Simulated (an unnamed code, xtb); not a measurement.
System: Si2H5, net charge -1, singlet state. It need not be the lowest isomer of its formula. Whether it binds its extra electron was not tested at this geometry. 
Geometry from a B3LYP-D3(BJ)/def2-TZVP (unnamed code) optimisation:
SMILES: [SiH3][SiH2-]
```xyz
7

Si    -0.0025     0.2060     1.2648
Si     0.0003    -0.0717    -1.0945
H     -1.1137    -0.8368     1.4581
H      1.1454    -0.7965     1.4561
H      0.0239    -1.4314    -1.7538
H     -1.1840     0.5713    -1.7716
H      1.1597     0.6131    -1.7737
```
Charge -1, spin multiplicity 1.

Harmonic wavenumbers from GFN2-xTB (xtb, at its own minimum), cm⁻¹: 189, 423, 428, 596, 604, 614, 872, 912, 929, 951, 1712, 1794, 1815, 1886, 1938.

**Question.** Give the harmonic wavenumbers at B3LYP-D3(BJ)/def2-TZVP (unnamed code, finite differences of forces, unscaled).

**Answer.** 171, 376, 384, 391, 672, 695, 920, 933, 968, 972, 1924, 1930, 2041, 2068, 2082 cm⁻¹. Zero-point energy 23.6 kcal/mol.

**Question.** From these and the geometry, give the ideal-gas thermochemistry at 298.15 K and 1 atm (rigid rotor, harmonic oscillator).

**Answer.** Point group Cs, rotational symmetry number 1. Rotational constants 50.03, 5.178, 5.148 GHz. S(trans) 38.25, S(rot) 23.00, S(vib) 6.62, S(elec, spin only) 0.00, S 67.9 cal/(mol K). H(298) - H(0) 3.63 kcal/mol; G - E(el) 7.0 kcal/mol.
